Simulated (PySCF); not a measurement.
Gas-phase reaction: SnF₂ + 4 H ⇌ SnH₃F + HF

Energies from PySCF, thermal terms from the rigid-rotor harmonic-oscillator model, ideal gas at 1 bar. † marks an energy on the PBE0/def2-TZVP geometry and frequencies. MP2 and CCSD(T) freeze the core. Open shells (unrestricted): H (multiplicity 2); the rest are closed-shell singlets. Sn: scalar-relativistic def2 core potential, no spin-orbit coupling. SnH₃F: computed as isolated molecules; such fragments, hydroxides, amides, oligomers or adducts are transient or little studied in the gas. MP2 isn't extrapolated to the basis-set limit; its ΔH°(298 K) is -704.5 kJ in def2-SVP and -727.0 kJ in def2-TZVPP. CCSD(T) isn't extrapolated to the basis-set limit; its ΔH°(298 K) is -750.1 kJ in def2-SVP and -784.9 kJ in def2-TZVPP. The harmonic model lacks anharmonicity and excited electronic states, which grow with temperature; levels with a mode under 35 cm⁻¹ are left out.

ΔH° and ΔS° at 298 K: CCSD(T)/def2-SVP† -750 kJ, -303 J/K; MP2/def2-SVP† -704 kJ, -303 J/K; MP2/def2-TZVPP† -727 kJ, -303 J/K.

Task: With the heat capacities included, give log10 K (1 bar) at 1200, 1400, 1600, 1800, 2000 K from CCSD(T)/def2-SVP†, MP2/def2-SVP†, MP2/def2-TZVPP†.

Result: 
| T (K) | CCSD(T)/def2-SVP† | MP2/def2-SVP† | MP2/def2-TZVPP† |
|---|---|---|---|
| 1200 | 15.7 | 13.7 | 14.7 |
| 1400 | 10.9 | 9.2 | 10.0 |
| 1600 | 7.3 | 5.8 | 6.5 |
| 1800 | 4.4 | 3.1 | 3.8 |
| 2000 | 2.2 | 1.0 | 1.6 |
